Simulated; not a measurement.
## Converging the k-point mesh: MoS₂ (P3m1, 6 atoms in the cell)

```yaml
crystal:
  lattice:
    - [1.57210, -2.72296, 0.00000]
    - [1.57210, 2.72296, 0.00000]
    - [0.00000, 0.00000, 12.23850]
  atoms:
    - { symbol: Mo, position: [0.33333, 0.66667, 0.25409] }
    - { symbol: Mo, position: [0.66667, 0.33333, 0.75000] }
    - { symbol: S, position: [0.33333, 0.66667, 0.87900] }
    - { symbol: S, position: [0.66667, 0.33333, 0.37900] }
    - { symbol: S, position: [0.66667, 0.33333, 0.12100] }
    - { symbol: S, position: [0.33333, 0.66667, 0.62100] }
```

Level of theory: PBE, PAW files (plane waves).

Base settings: basis.ecutwfc = 420 eV; kpoints.mp_grid.grid = 9 9 2; hamiltonian.xc = pbe; hamiltonian.pseudopotentials = {kind: paw} (the program's default PAW files); scf.occupations.method = fermi_dirac; scf.occupations.width = 0.01 eV.

The second cell is the first with its lattice scaled by 0.98.

Only quantities that move along the ladder and can be compared are tabulated.

The count of work is k-points × plane waves × bands × iterations; it is no time. Core times come from one kind of shared machine, to one figure; runs under 30 s give none.

The starting cell has typed, rounded lattice constants, without a prior relaxation at this level. Its lattice was rescaled by up to half a per cent. One atom was moved a little off its site on purpose. In the base run, with a pressure of about 3 GPa the cell is away from its equilibrium volume at this level. In the base run, forces exceed 1 eV/Å. The program's pressure includes its estimate of the finite-basis (Pulay) stress.

| kpoints.mp_grid.grid | free energy less the last step's (meV/atom) | energy of the compressed cell less the first (meV/atom) | pressure (GPa) | largest difference of a force vector from the last step's (eV/Å) | count of work / last | core time / last (rough) |
|---|---|---|---|---|---|---|
| 2 2 1 | 286.77 | 72.88 | 5.91 | 0.529 | 0.0051 | – |
| 3 3 1 | 6.94 | 55.80 | 3.45 | 0.251 | 0.0077 | – |
| 4 4 1 | -13.04 | 52.85 | 3.04 | 0.076 | 0.010 | – |
| 5 5 1 | 5.52 | 55.78 | 3.45 | 0.026 | 0.013 | – |
| 5 5 2 | -0.19 | 54.59 | 3.28 | 0.009 | 0.026 | – |
| 6 6 2 | 0.03 | 54.54 | 3.28 | 0.004 | 0.036 | – |
| 7 7 2 | -0.14 | 54.56 | 3.28 | 0.000 | 0.041 | – |
| 8 8 2 | 0.10 | 54.61 | 3.29 | 0.000 | 0.051 | – |
| 9 9 2 | 0.05 | 54.60 | 3.28 | 0.000 | 0.061 | – |
| 10 10 3 | 0.00 | 54.58 | 3.28 | 0.000 | 0.092 | – |
| 11 11 3 | 0.00 | 54.58 | 3.28 | 0.000 | 0.11 | – |
| 13 13 3 | 0.00 | 54.58 | 3.28 | 0.000 | 0.14 | – |
| 14 14 4 | 0.00 | 54.58 | 3.28 | 0.000 | 0.22 | – |
| 16 16 4 | 0.00 | 54.58 | 3.28 | 0.000 | 0.28 | – |
| 17 17 4 | 0.00 | 54.58 | 3.28 | 0.000 | 0.31 | – |
| 19 19 5 | 0.00 | 54.58 | 3.28 | 0.000 | 0.46 | – |
| 21 21 5 | 0.00 | 54.58 | 3.28 | 0.000 | 0.56 | 0.6 |
| 23 23 6 | 0.00 | 54.58 | 3.28 | 0.000 | 0.80 | 0.8 |
| 26 26 6 | 0.00 | 54.58 | 3.28 | 0.000 | 1.0 | 1 |

Coarsest kpoints.mp_grid.grid that holds the forces within 0.01 eV/Å of the last step, with all finer ones: 5 5 2, at 0.026 of the last step's count of work; the step before is off by 0.026 eV/Å.

Coarsest kpoints.mp_grid.grid that holds the energy of the compressed cell less the first within 0.2 meV/atom of the last step, with all finer ones: 5 5 2, at 0.026 of the last step's count of work; the step before is off by 1.2 meV/atom.

Coarsest kpoints.mp_grid.grid that holds the pressure within 0.2 GPa of the last step, with all finer ones: 5 5 1, at 0.013 of the last step's count of work; the step before is off by 0.24 GPa.

Keys are those of the program.
